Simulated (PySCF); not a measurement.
Gas-phase reaction: ZrCl4 + 4 OH = ZrCl2(OH)2 + 2 O + 2 HCl

Energies from PySCF, thermal terms from the rigid-rotor harmonic-oscillator model, ideal gas at 1 bar. † marks an energy on the PBE0/def2-TZVP geometry and frequencies; other levels use their own. MP2 and CCSD(T) freeze the core. Open shells (unrestricted): OH (multiplicity 2), O (multiplicity 3); the rest are closed-shell singlets. Spin-orbit splitting is ignored; it lowers the true energy and changes the entropy of OH, O. B3LYP is the form with VWN-RPA correlation. Zr: scalar-relativistic def2 core potential, no spin-orbit coupling. ZrCl2(OH)2: computed as isolated molecules; such fragments, hydroxides, amides, oligomers or adducts are transient or little studied in the gas. MP2 isn't extrapolated to the basis-set limit. CCSD(T) isn't extrapolated to the basis-set limit.

```tsv
level	ΔH°(298 K), kJ
B3LYP/def2-TZVP†	-83
CCSD(T)/def2-SVP†	___
HF/def2-TZVP†	___
MP2/def2-SVP†	___
PBE/def2-SVP	___
PBE0/def2-TZVP	-81
r2SCAN/def2-TZVP†	-59
ωB97X-V/def2-TZVP†	-100
```

**Question.** Some entries are withheld; supply them.

**Answer.** 
- CCSD(T)/def2-SVP†, ΔH°(298 K), kJ: -150
- HF/def2-TZVP†, ΔH°(298 K), kJ: -122
- MP2/def2-SVP†, ΔH°(298 K), kJ: -171
- PBE/def2-SVP, ΔH°(298 K), kJ: -107
